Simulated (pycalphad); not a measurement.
Computed with pycalphad from the COST 507 light-alloy database (1999), at 1 atm. No gas phase is included, though pure Li and Mg would boil below 1377 °C. The database dates from 1999; later assessments differ in places, in temperatures and in the compounds included. The system is extrapolated from its subsystems; higher-order compounds may be missing. Kinetics are ignored, which matters at the lower temperatures.

How does the equilibrium phase assembly of Al-6.71Cu-10.94Li-6.46Mg (at.%) change on cooling from 1377 °C to 77 °C?


| T (°C) | phases above | phases below |
|---|---|---|
| 559.8 | liquid | fcc + liquid |
| 524.6 | fcc + liquid | ALCULI_T2 + fcc + liquid |
| 513.7 | ALCULI_T2 + fcc + liquid | ALCULI_T1 + ALCULI_T2 + fcc + liquid |
| 478.9 | ALCULI_T1 + ALCULI_T2 + fcc + liquid | ALCULI_T1 + ALCULI_T2 + fcc + SPHASE |
| 436.1 | ALCULI_T1 + ALCULI_T2 + fcc + SPHASE | ALCULI_T2 + fcc + SPHASE |
| 351.3 | ALCULI_T2 + fcc + SPHASE | ALCULI_T2 + fcc + SPHASE + TAU |
Changes were sought between steps of 50 K, so a narrower field can be missed.

Database names, with the compositions (at.%) that they take in these runs: ALCULI_T2: Al 57 Li 32 Cu 11; SPHASE: Al 50 Cu 25 Mg 25; ALCULI_T1: Al 50 Cu 25 Li 25; TAU: Al 49-51 Mg 39 Cu 9-11.
